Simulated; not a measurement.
Rows from a G0W0 calculation on Ta2O5 (Pmmm) (G0W0 on LDA, plane waves, PAW; 4×4×4 mesh, 115 empty bands, screening to 69 eV), in eV. Spin-orbit coupling is left out.

```csv
row,k,band,start,Σx,Σc at the solution,Vxc
A,"(-0.500, 0.000, 0.000)",v1,7.662,-24.591,4.700,-19.892
B,"(-0.500, 0.000, 0.000)",c2,9.048,-12.215,-5.262,-18.613
C,"(-0.500, -0.500, -0.500)",v1,8.816,-26.410,5.106,-21.364
D,"(-0.500, -0.500, -0.500)",c1,9.663,-12.753,-5.661,-19.584
E,"(-0.500, 0.000, 0.000)",c1,9.016,-12.836,-4.556,-18.516
F,"(-0.500, -0.500, -0.500)",c2,12.083,-15.959,-4.941,-22.229
```

Q: Give the quasiparticle energies and the shift of each level.

The quasiparticle equation reads E = start + Σx + Σc(E) − Vxc.

```csv
row,E (eV),shift (eV)
A,7.663,+0.001
B,10.186,+1.137
C,8.875,+0.059
D,10.832,+1.169
E,10.140,+1.124
F,13.411,+1.328
```

The gap over the computed points goes from 0.20 eV to 1.27 eV.

Limits: not at the basis limit; no spin-orbit coupling; coarse k mesh.

Run time: 12 s on 1 × NVIDIA H100 80GB HBM3 (shared by up to 6 runs) with 3 threads of AMD EPYC 7R13 (Zen 3), shared host (G0W0, LDA, Ta2O5, 7 atoms, k-mesh 4×4×4, cutoff 420 eV, 115 empty bands, screening cutoff 69 eV, contour deformation).

[Paths, hosts, dates, memory and timing lines, banners, echoed tables and standing remarks are left out of the program output.]

[Logs are printed without paths, hosts, clocks, repeated set-up lines and the standing remarks that a program may print on its own settings, such as how far it seeks lower states.]

[Runs of the session that timed out or met a known fault of the program may be left out.]

[Cells called generated may have been cut or substituted from an entry of the Crystallography Open Database or the Materials Project.]

[Hosts, paths, dates, database ids (printed as entryN), source tags and the programs' standing remarks are cut or masked in the printed files.]
